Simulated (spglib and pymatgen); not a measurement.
# NaH2(SO2)2 in C2

Space group C2 (No. 5); a = 15.0866 Å, b = 6.4886 Å, c = 5.4721 Å, α = 90.00°, β = 105.50°, γ = 90.00°

| atom | site | symmetry | x | y | z |
|---|---|---|---|---|---|
| Na | 4c | 1 | 0.2694 | 0.4191 | 0.0178 |
| H | 4c | 1 | 0.4089 | 0.0715 | 0.2412 |
| H | 4c | 1 | 0.1036 | 0.5807 | 0.0536 |
| S | 4c | 1 | 0.0241 | 0.0014 | 0.3455 |
| S | 4c | 1 | 0.1341 | 0.2307 | 0.4179 |
| O | 4c | 1 | 0.0916 | 0.4362 | 0.3859 |
| O | 4c | 1 | 0.1791 | 0.1796 | 0.2186 |
| O | 4c | 1 | 0.1914 | 0.1917 | 0.6762 |
| O | 4c | 1 | 0.3707 | 0.1296 | 0.0829 |

Task: Expand the sites to the full conventional cell.

Result: 36 atoms, in fractional coordinates:

```
atom       x       y       z
----  ------  ------  ------
Na    0.2306  0.9191  0.9822
Na    0.2694  0.4191  0.0178
Na    0.7306  0.4191  0.9822
Na    0.7694  0.9191  0.0178
H     0.0911  0.5715  0.7588
H     0.4089  0.0715  0.2412
H     0.5911  0.0715  0.7588
H     0.9089  0.5715  0.2412
H     0.1036  0.5807  0.0536
H     0.3964  0.0807  0.9464
H     0.6036  0.0807  0.0536
H     0.8964  0.5807  0.9464
S     0.0241  0.0014  0.3455
S     0.4759  0.5014  0.6545
S     0.5241  0.5014  0.3455
S     0.9759  0.0014  0.6545
S     0.1341  0.2307  0.4179
S     0.3659  0.7307  0.5821
S     0.6341  0.7307  0.4179
S     0.8659  0.2307  0.5821
O     0.0916  0.4362  0.3859
O     0.4084  0.9362  0.6141
O     0.5916  0.9362  0.3859
O     0.9084  0.4362  0.6141
O     0.1791  0.1796  0.2186
O     0.3209  0.6796  0.7814
O     0.6791  0.6796  0.2186
O     0.8209  0.1796  0.7814
O     0.1914  0.1917  0.6762
O     0.3086  0.6917  0.3238
O     0.6914  0.6917  0.6762
O     0.8086  0.1917  0.3238
O     0.1293  0.6296  0.9171
O     0.3707  0.1296  0.0829
O     0.6293  0.1296  0.9171
O     0.8707  0.6296  0.0829
```

Coordinates from mp-1190311 of the Materials Project (computed, not measured). By spglib and pymatgen, symprec 0.01 Å.
